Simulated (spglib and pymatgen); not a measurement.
Space group I4mm (No. 107); a = b = 4.4048 Å, c = 9.8883 Å, α = β = γ = 90.00°

```csv
atom,site,symmetry,x,y,z
La,2a,4mm,0.0000,0.0000,0.5637
Fe,2a,4mm,0.0000,0.0000,0.2334
Ge,4b,2mm.,0.0000,0.5000,0.3235
Ge,2a,4mm,0.0000,0.0000,0.9997
```

Problem. Generate every atomic position in the conventional cell.

Solution. 10 atoms, in fractional coordinates:

| atom | x | y | z |
|---|---|---|---|
| La | 0.0000 | 0.0000 | 0.5637 |
| La | 0.5000 | 0.5000 | 0.0637 |
| Fe | 0.0000 | 0.0000 | 0.2334 |
| Fe | 0.5000 | 0.5000 | 0.7334 |
| Ge | 0.0000 | 0.5000 | 0.3235 |
| Ge | 0.0000 | 0.5000 | 0.8235 |
| Ge | 0.5000 | 0.0000 | 0.3235 |
| Ge | 0.5000 | 0.0000 | 0.8235 |
| Ge | 0.0000 | 0.0000 | 0.9997 |
| Ge | 0.5000 | 0.5000 | 0.4997 |

Structure: Materials Project mp-19743, relaxed with DFT. By spglib and pymatgen, symprec 0.01 Å.
